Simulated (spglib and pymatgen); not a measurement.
Space group Pnma (No. 62); a = 5.486 Å, b = 4.136 Å, c = 8.098 Å, α = 90.00°, β = 90.00°, γ = 90.00°

```
atom  site  symmetry       x       y       z
----  ----  --------  ------  ------  ------
Mg      4c       .m.  0.1651  0.7500  0.4024
Pd      4c       .m.  0.1555  0.7500  0.0732
Pd      4c       .m.  0.4293  0.2500  0.2364
```

The cell is strained by -3 % along [001]; perpendicular directions and fractional coordinates are kept.

Task: Which space group has the crystal after this change?

Result: Orthorhombic, point group mmm (order 8, from 8), Pearson symbol oP12. Sites in one of the equivalent settings:

Space group Pnma (No. 62); a = 5.486 Å, b = 4.136 Å, c = 7.855 Å, α = β = γ = 90.00°

```csv
atom,site,symmetry,x,y,z
Mg,4c,.m.,0.1651,0.7500,0.4024
Pd,4c,.m.,0.1555,0.7500,0.0732
Pd,4c,.m.,0.4293,0.2500,0.2364
```

The structure is the DFT-relaxed one (GGA, GGA+U or r2SCAN) of Materials Project entry mp-12741. By spglib and pymatgen, symprec 0.01 Å.
